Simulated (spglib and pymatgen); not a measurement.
## HfB12 structure problem

```yaml
crystal:
  lattice:
    - [0.00000, 3.68507, 3.68507]
    - [3.68507, 0.00000, 3.68507]
    - [3.68507, 3.68507, 0.00000]
  atoms:
    - { symbol: Hf, position: [0.00000, 0.00000, 0.00000] }
    - { symbol: B, position: [0.50000, 0.83956, 0.50000] }
    - { symbol: B, position: [0.50000, 0.16044, 0.50000] }
    - { symbol: B, position: [0.83956, 0.50000, 0.50000] }
    - { symbol: B, position: [0.16044, 0.50000, 0.50000] }
    - { symbol: B, position: [0.83956, 0.50000, 0.16044] }
    - { symbol: B, position: [0.16044, 0.50000, 0.83956] }
    - { symbol: B, position: [0.50000, 0.83956, 0.16044] }
    - { symbol: B, position: [0.50000, 0.16044, 0.83956] }
    - { symbol: B, position: [0.50000, 0.50000, 0.83956] }
    - { symbol: B, position: [0.50000, 0.50000, 0.16044] }
    - { symbol: B, position: [0.16044, 0.83956, 0.50000] }
    - { symbol: B, position: [0.83956, 0.16044, 0.50000] }
```

### Question
Give it as an XYZ file.

### Answer

```xyz
13
Lattice="0.0000 3.6851 3.6851 3.6851 0.0000 3.6851 3.6851 3.6851 0.0000" Properties=species:S:1:pos:R:3 pbc="T T T"
Hf     0.0000     0.0000     0.0000
B      4.9364     3.6851     4.9364
B      2.4338     3.6851     2.4338
B      3.6851     4.9364     4.9364
B      3.6851     2.4338     2.4338
B      2.4338     3.6851     4.9364
B      4.9364     3.6851     2.4338
B      3.6851     2.4338     4.9364
B      3.6851     4.9364     2.4338
B      4.9364     4.9364     3.6851
B      2.4338     2.4338     3.6851
B      4.9364     2.4338     3.6851
B      2.4338     4.9364     3.6851
```

Coordinates from mp-1001600 of the Materials Project (computed, not measured). By spglib and pymatgen, symprec 0.01 Å.
